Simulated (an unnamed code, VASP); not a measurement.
## ZnSe (Stilleite): VASP beside the unnamed code

One calculation is typed for both programs; each brings its own data sets and cutoff. How far apart do they land?

Calculated with the unnamed code; plane waves, with VASP 6.6.1 beside it; band structure at PBE, spin-orbit coupling and single point at PBE.

## Step 1: Set-up

Symmetry: F-43m, No. 216, cubic system. Conventional cell: a = 5.668 Å, b = 5.668 Å, c = 5.668 Å, α = 90.00°, β = 90.00°, γ = 90.00°. Nearest to Zn lie 4 Se at 2.45 Å. Nearest to Se lie 4 Zn at 2.45 Å. Farther neighbours and most contacts between anions are not listed.

## Step 2: unnamed code: band structure, PBE, spin-orbit coupling

The unnamed code runs on its fully relativistic PAW (standard-fr) files.

The same path points are solved in both programs, so levels can be compared one by one.

input.yaml reads:

```yaml
crystal:
  lattice:
    - [0.0, 2.8338, 2.8338]
    - [2.8338, 0.0, 2.8338]
    - [2.8338, 2.8338, 0.0]
  atoms:
    - { symbol: Zn, position: [0.0, 0.0, 0.0] }
    - { symbol: Se, position: [0.25, 0.25, 0.25] }
hamiltonian:
  xc: pbe
  pseudopotentials: { kind: paw_fr }
magnetization:
  noncollinear: true
  spin_orbit: true
kpoints:
  mp_grid: { grid: [4, 4, 4] }
  band_path:
    path:
      - [0.0, 0.0, 0.0]
      - [0.18182, 0.0, 0.18182]
      - [0.36364, 0.0, 0.36364]
      - [0.5, 0.0, 0.5]
      - [0.5, 0.09091, 0.59091]
      - [0.5, 0.18182, 0.68182]
      - [0.5, 0.25, 0.75]
      - [0.45455, 0.29545, 0.75]
      - [0.40909, 0.34091, 0.75]
      - [0.375, 0.375, 0.75]
      - [0.20455, 0.20455, 0.40909]
      - [0.06818, 0.06818, 0.13636]
      - [0.04545, 0.04545, 0.04545]
      - [0.22727, 0.22727, 0.22727]
      - [0.40909, 0.40909, 0.40909]
      - [0.51136, 0.47727, 0.51136]
      - [0.55682, 0.38636, 0.55682]
      - [0.60227, 0.29545, 0.60227]
      - [0.61364, 0.25, 0.63636]
      - [0.56818, 0.25, 0.68182]
      - [0.51136, 0.25, 0.73864]
      - [0.5, 0.29545, 0.70455]
      - [0.5, 0.38636, 0.61364]
      - [0.5, 0.47727, 0.52273]
      - [0.47727, 0.47727, 0.54545]
      - [0.43182, 0.43182, 0.63636]
      - [0.38636, 0.38636, 0.72727]
      - [0.60227, 0.20455, 0.60227]
      - [0.55682, 0.11364, 0.55682]
      - [0.5, 0.0, 0.5]
    npoints: 1
scf:
  occupations: { method: gaussian, width: 0.01 }
  n_extra_bands: 14
output:
  forces: true
  stress: true
  eigenvalues: true
```

Launch:

```sh
> dft run input.yaml --threads 2 --pin off --max-ram 4608MiB --backend cpu --events-out ev --progress --plain --runs-dir out
```

Numbers of over 12 decimals in the logs are rounded to 6 here.

The program printed:

```text
scf.n_extra_bands = 14 over 28 filled bands (N_el = 28.0): the run solves 42 bands
Engine: dft, x86_64-unknown-linux-gnu
Pseudopotentials: kind: paw_fr
Pseudopotential: Zn, paw_fr, valence charge 12, recommended cutoff 420 eV (normal), Zn.paw#standard-fr
Pseudopotential: Se, paw_fr, valence charge 16, recommended cutoff 420 eV (normal), Se.paw#standard-fr
Functional definition: PBE
  parameter kappa = 0.804
  parameter beta = 0.066725
  exchange = pbe_x(kappa = kappa, mu = beta*pi^2/3)
  correlation = pbe_c(beta = beta)
non-collinear run that drives no moment, with spin-orbit: no starting moment large enough to seed its density (crystal.atoms[].spin), no starting occupations that ask for one, no magnetisation constraint and no magnetic field, so the semilocal B_xc is pinned to zero
Crystal: 2 atoms, lattice volume = 45.513 Å³
Basis set: ecut = 420 eV, 893 PW (Γ), exchange–correlation on 54×54×54 points (8 copies of the dense FFT grid, shifted against one another)
Bands: 42, of which v1, the nominal top of the filled ones, is band 28 counted from 1 (27 counted from 0)
Symmetry: 24 space group operations + 24 with time reversal
Magnetic group: BNS 216.75 (UNI 1577), of the structure as read, at distance tolerance 3.6e-5 Å
k-points: 8 of 64 (time reversal used)
Projection manifold: j_resolved (fully-relativistic pseudo-atomic orbitals)
Non-local potential: Zn, projectors of the file, l = 0: 2, l = 1: 4, l = 2: 6, l = 3: 2
Non-local potential: Se, projectors of the file, l = 0: 2, l = 1: 4, l = 2: 6, l = 3: 2
PAW form: soft (Blöchl's): semilocal exchange-correlation on the pseudo side does not see the compensation charge
PAW one-centre angular grid: Zn, 590 points (default); XC on 64 Gauss nodes
PAW one-centre angular grid: Se, 590 points (default); XC on 96 Gauss nodes
Initial density: superposition of atomic densities (chi_scale 0.1, normalization cell, long waves kept (reshape's long-wave potential 0.00 eV rms))
Initial wavefunctions: pseudopotential atomic-orbital guess
Functional: x = pbe(κ = 0.804, μ = 0.219515), c = pbe(β = 0.066725)
SCF iter   1: F=—  HF=-8790.006798 eV  |F-HF|=—  |Δ(HF+E_count)|=         —  Δρ=5.64e-2  dr2=8.94e-1  dr2_m=0.00e0 (ungated)  ethr=3.10e-3  |M|=0.00e0 ∫|m|=0.00e0 μB  |m|>n=0.0e0 m-floor=0.0e0 τ_xc=0.0e0  β_m=0.30  ⟨swp⟩=8.5  Hψ=2233  notcnv=0  defer=14
preconditioner: auto → none  [insulator: Δε(μ)=1.070 eV  Ē_g=15.427 eV  σ=0.010 eV  W_gap=1.00  n_scr=14 (ndim 8)  ℏωp=23.4 eV  f_vac=0.061  D(μ)=0.00/eV (n_scr^D=0)  ε∞_Penn≈3.3]
SCF iter   2: F=—  HF=-8789.741687 eV  |F-HF|=—  |Δ(HF+E_count)|=   2.65e-1  Δρ=2.33e-2  dr2=1.39e-1  dr2_m=0.00e0 (ungated)  ethr=3.10e-3  |M|=0.00e0 ∫|m|=0.00e0 μB  |m|>n=0.0e0 m-floor=0.0e0 τ_xc=0.0e0  β_m=0.36  ⟨swp⟩=2.0  Hψ=584  notcnv=0  defer=56
SCF iter   3: F=—  HF=-8789.699409 eV  |F-HF|=—  |Δ(HF+E_count)|=   4.23e-2  Δρ=1.23e-2  dr2=3.76e-2  dr2_m=0.00e0 (ungated)  ethr=4.97e-4  |M|=0.00e0 ∫|m|=0.00e0 μB  |m|>n=0.0e0 m-floor=0.0e0 τ_xc=0.0e0  β_m=0.50  ⟨swp⟩=2.0  Hψ=442  notcnv=0  defer=56
SCF iter   4: F=—  HF=-8789.690052 eV  |F-HF|=—  |Δ(HF+E_count)|=   9.36e-3  Δρ=1.67e-3  dr2=8.64e-4  dr2_m=0.00e0 (ungated)  ethr=1.34e-4  |M|=0.00e0 ∫|m|=0.00e0 μB  |m|>n=0.0e0 m-floor=0.0e0 τ_xc=0.0e0  β_m=0.64  ⟨swp⟩=2.1  Hψ=482  notcnv=0  defer=56
SCF iter   5: F=—  HF=-8789.690500 eV  |F-HF|=—  |Δ(HF+E_count)|=   4.48e-4  Δρ=3.66e-4  dr2=7.45e-5  dr2_m=0.00e0 (ungated)  ethr=3.08e-6  |M|=0.00e0 ∫|m|=0.00e0 μB  |m|>n=0.0e0 m-floor=0.0e0 τ_xc=0.0e0  β_m=0.65  ⟨swp⟩=2.0  Hψ=586  notcnv=0  defer=56
SCF iter   6: F=—  HF=-8789.690518 eV  |F-HF|=—  |Δ(HF+E_count)|=   1.76e-5  Δρ=6.30e-5  dr2=1.55e-6  dr2_m=0.00e0 (ungated)  ethr=2.66e-7  |M|=0.00e0 ∫|m|=0.00e0 μB  |m|>n=0.0e0 m-floor=0.0e0 τ_xc=0.0e0  β_m=0.67  ⟨swp⟩=2.0  Hψ=504  notcnv=0  defer=56
SCF iter   7: F=-8789.690518 eV  HF=-8789.690517 eV  |F-HF|=2.25e-8  |Δ(HF+E_count)|=   2.56e-7  Δρ=1.71e-5  dr2=8.08e-8  dr2_m=0.00e0 (ungated)  ethr=3.57e-10  |M|=0.00e0 ∫|m|=0.00e0 μB  |m|>n=0.0e0 m-floor=0.0e0 τ_xc=0.0e0  ⟨swp⟩=8.5  Hψ=1760  notcnv=0
SCF 1 converged in 7 iterations: F = -8789.690518 eV  dr2 = 8.08e-8
  greatest PAW one-centre occupation: 0.999 electrons in one spin orbital (limit 2), on the Se atom at site 1 (counted from 0), in its partial waves of l = 2
NSCF: frozen V_eff on 30 k-points
SCF converged after 7 iterations
Magnetization: |M| = 0.0000 μB,  M = (+0.0000, +0.0000, +0.0000) μB
Absolute magnetization: 0.0000 μB (∫|m|)
  site 0: m = (+0.0000, +0.0000, +0.0000) μB, |m| = 0.0000 μB  (R = 1.01 Å)
  site 1: m = (+0.0000, +0.0000, +0.0000) μB, |m| = 0.0000 μB  (R = 1.01 Å)
Free energy (F): -8789.690518 eV
Harris-Foulkes:  -8789.690517 eV  (|F-HF|=2.25e-8)
Internal energy: -8789.690518 eV  (E = F + TS)
E sigma→0 (E₀):  -8789.690518 eV
Fermi energy:    7.509844 eV
--- Per-component energies (eV) ---
  E_band       = -380.401375
  E_kinetic    = 250.530185
  E_local      = -4392.026209  (includes V_loc(G=0)·N_el)
  E_nonlocal   = 18.723187
  E_hartree    = 2035.666165
  E_xc         = -241.570327
  E_vxc        = -150.385567  (∫ρ·V_xc dr)
  E_paw        = -3740.069783  (= ΣΔE_a)
  E_vpaw       = -178.569226  (= ΣTr[D̂ρ^β])
  E_aug_tail   = -0.000889  (compensation charges beyond the density's cutoff)
  E_ewald      = -2720.942845
  E_smearing   = -0.000000  (= −TS)
  E_closure    = 0.000000  (closes the sum)
  Σ components = -8789.690518   (vs F -8789.690518, Δ=0.00e0)
--- Forces (eV/Å), atoms counted from 1 ---
  atom   1  Zn     0.00000000    -0.00000000     0.00000000
  atom   2  Se    -0.00000000     0.00000000     0.00000000
  max |Σ_I F_I| component: 2.13e-16 eV/Å
--- Stress (GPa, compression-positive) ---
        2.442347      -0.000000      -0.000000
       -0.000000       2.442347       0.000000
       -0.000000       0.000000       2.442347
  P = ⅓ Tr σ = 2.4423 GPa (24.423 kbar)
--- Band table (eV; the first three rows and the last of 8) ---
  k-point 0: bands = [... 24 lower, 6.9344, 6.9344, 6.9344, 6.9344, 8.0853, 8.0853, 12.4983, 12.4983, ... 10 higher]
  k-point 1: bands = [... 24 lower, 6.2108, 6.2108, 6.4409, 6.4543, 9.5427, 9.5427, 13.1804, 13.1804, ... 10 higher]
  k-point 2: bands = [... 24 lower, 5.8216, 5.8216, 6.0508, 6.0508, 9.3375, 9.3375, 13.1459, 13.1459, ... 10 higher]
  k-point 7: bands = [... 24 lower, 3.9272, 4.1031, 4.1541, 4.1703, 12.1802, 12.2771, 12.3606, 12.4337, ... 10 higher]
```

Wall time 5.2 s (2 threads of AMD EPYC 7R43, shared host); peak memory 0.49 GiB.

## Step 3: VASP: band structure, PBE, spin-orbit coupling

The same cell, functional, mesh and smearing now go to VASP, with its own data sets and cutoff.

Lines of VASP's logs that name or quote its potential files are left out.

INCAR reads:

```
SYSTEM = ZnSe
PREC = Accurate
ENCUT = 350
EDIFF = 1E-08
NELM = 100
ISMEAR = 0
SIGMA = 0.01
LREAL = .FALSE.
ALGO = Normal
GGA = PE
LNONCOLLINEAR = .TRUE.
MAGMOM = 0 0 0 0 0 0
NBANDS = 30
GGA_COMPAT = .FALSE.
LASPH = .TRUE.
LSORBIT = .TRUE.
LORBIT = 11
LWAVE = .TRUE.
LCHARG = .FALSE.
KPAR = 8
```

POSCAR reads:

```
ZnSe
1.0
    0.0000000000      2.8338000000      2.8338000000
    2.8338000000      0.0000000000      2.8338000000
    2.8338000000      2.8338000000      0.0000000000
Zn Se
1 1
Direct
    0.0000000000      0.0000000000      0.0000000000
    0.2500000000      0.2500000000      0.2500000000
```

KPOINTS reads:

```
Automatic mesh
0
Gamma
4 4 4
0 0 0
```

KPOINTS_OPT reads:

```
Line mode
12
Line-mode
Reciprocal
  0.00000000   0.00000000   0.00000000 GAMMA
  0.50000000   0.00000000   0.50000000 X

  0.50000000   0.00000000   0.50000000 X
  0.50000000   0.25000000   0.75000000 W

  0.50000000   0.25000000   0.75000000 W
  0.37500000   0.37500000   0.75000000 K

  0.37500000   0.37500000   0.75000000 K
  0.00000000   0.00000000   0.00000000 GAMMA

  0.00000000   0.00000000   0.00000000 GAMMA
  0.50000000   0.50000000   0.50000000 L

  0.50000000   0.50000000   0.50000000 L
  0.62500000   0.25000000   0.62500000 U

  0.62500000   0.25000000   0.62500000 U
  0.50000000   0.25000000   0.75000000 W

  0.50000000   0.25000000   0.75000000 W
  0.50000000   0.50000000   0.50000000 L

  0.50000000   0.50000000   0.50000000 L
  0.37500000   0.37500000   0.75000000 K

  0.62500000   0.25000000   0.62500000 U
  0.50000000   0.00000000   0.50000000 X
```

PAW data sets: Zn_GW and Se_GW (PBE family, release 64).

Launch:

```sh
> mpirun -np 8 vasp_ncl
```

The program printed:

```text
[banner, memory and clock lines left out]
running    8 mpi-ranks, on    1 nodes
 distrk:  each k-point on    1 cores,    8 groups
 distr:  one band on    1 cores,    1 groups

 POSCAR found type information on POSCAR ZnSe
 POSCAR found :  2 types and       2 ions
|                                                                             |
|           W    W    AA    RRRRR   N    N  II  N    N   GGGG   !!!           |
|           W    W   A  A   R    R  NN   N  II  NN   N  G    G  !!!           |
|           W    W  A    A  R    R  N N  N  II  N N  N  G       !!!           |
|           W WW W  AAAAAA  RRRRR   N  N N  II  N  N N  G  GGG   !            |
|           WW  WW  A    A  R   R   N   NN  II  N   NN  G    G                |
|           W    W  A    A  R    R  N    N  II  N    N   GGGG   !!!           |
|                                                                             |
|     For optimal performance we recommend to set                             |
|       NCORE = 2 up to number-of-cores-per-socket                            |
|     NCORE specifies how many cores store one orbital (NPAR=cpu/NCORE).      |
|     This setting can greatly improve the performance of VASP for DFT.       |
|     The default, NCORE=1 might be grossly inefficient on modern             |
|     multi-core architectures or massively parallel machines. Do your        |
|     Unfortunately you need to use the default for GW and RPA                |
|     calculations (for HF NCORE is supported but not extensively tested      |
|     yet).                                                                   |
|                                                                             |

 LDA part: xc-table for (Slater+PW92), standard interpolation
 POSCAR, INCAR and KPOINTS ok, starting setup
 FFT: planning ... GRIDC
 FFT: planning ... GRID_SOFT
 FFT: planning ... GRID
 WAVECAR not read
 entering main loop
       N       E                     dE             d eps       ncg     rms          rms(c)
DAV:   1     0.153703943196E+03    0.15370E+03   -0.62219E+03   656   0.156E+03
DAV:   2     0.214035141694E+02   -0.13230E+03   -0.12302E+03   676   0.351E+02
DAV:   3    -0.473857722791E+01   -0.26142E+02   -0.25398E+02   844   0.169E+02
DAV:   4    -0.626124708443E+01   -0.15227E+01   -0.15178E+01   954   0.462E+01
DAV:   5    -0.629437586737E+01   -0.33129E-01   -0.33126E-01   856   0.635E+00    0.257E+00
DAV:   6    -0.600518217124E+01    0.28919E+00   -0.57514E-01   930   0.510E+01    0.126E+00
DAV:   7    -0.598437417373E+01    0.20808E-01   -0.30413E-01   960   0.987E+00    0.564E-01
DAV:   8    -0.598425317837E+01    0.12100E-03   -0.58374E-03  1074   0.192E+00    0.304E-01
DAV:   9    -0.598471881358E+01   -0.46564E-03   -0.22642E-03   944   0.548E-01    0.403E-02
DAV:  10    -0.598475817827E+01   -0.39365E-04   -0.10252E-04   954   0.175E-01    0.247E-02
DAV:  11    -0.598478913894E+01   -0.30961E-04   -0.22555E-05   768   0.377E-02    0.124E-02
DAV:  12    -0.598479989430E+01   -0.10755E-04   -0.14389E-05   736   0.365E-02    0.169E-03
DAV:  13    -0.598480053748E+01   -0.64318E-06   -0.86240E-07   984   0.262E-02    0.927E-04
DAV:  14    -0.598480072533E+01   -0.18785E-06   -0.15106E-07   944   0.932E-03    0.348E-04
DAV:  15    -0.598480073646E+01   -0.11134E-07   -0.56973E-09   658   0.248E-03    0.155E-04
DAV:  16    -0.598480074581E+01   -0.93498E-08   -0.11403E-08   652   0.137E-03
   1 F= -.59848007E+01 E0= -.59848007E+01  d E =-.100447E-55  mag=     0.0000     0.0000     0.0000
 Start KPOINTS_OPT (optional k-point list driver)
k-point batch [1-10\120]
       N       E                     dE             ncg
DAV:   1     0.114880823475E+04   -0.51021E+03      630
DAV:   2    -0.219168134056E+03   -0.13680E+04      706
DAV:   3    -0.481187641565E+03   -0.26202E+03      794
DAV:   4    -0.497219659803E+03   -0.16032E+02      944
DAV:   5    -0.497547262872E+03   -0.32760E+00      842
DAV:   6    -0.497555994272E+03   -0.87314E-02      976
DAV:   7    -0.497556149405E+03   -0.15513E-03      896
DAV:   8    -0.497556153866E+03   -0.44614E-05      944
DAV:   9    -0.497556153961E+03   -0.95104E-07      874
DAV:  10    -0.497556153963E+03   -0.23098E-08      584
[...]
k-point batch [111-120\120]
       N       E                     dE             ncg
DAV:   1     0.104608490859E+04   -0.41081E+04      650
DAV:   2    -0.283119705408E+03   -0.13292E+04      674
DAV:   3    -0.559738539749E+03   -0.27662E+03      800
DAV:   4    -0.575262336749E+03   -0.15524E+02      986
DAV:   5    -0.575548549847E+03   -0.28621E+00      924
DAV:   6    -0.575555106605E+03   -0.65568E-02      986
DAV:   7    -0.575555276650E+03   -0.17004E-03      898
DAV:   8    -0.575555281228E+03   -0.45778E-05      954
DAV:   9    -0.575555281408E+03   -0.18014E-06      912
DAV:  10    -0.575555281411E+03   -0.33904E-08      682
 writing wavefunctions
```

(Continued in part 2 of 2.)

[Lines on the potential files, build, host, timing and source positions are cut from VASP's logs without a mark.]

[Logs are printed without paths, hosts, clocks, repeated set-up lines and the standing remarks that a program may print on its own settings, such as how far it seeks lower states.]

[Hosts, paths, dates, database ids (printed as entryN), source tags and the programs' standing remarks are cut or masked in the printed files.]
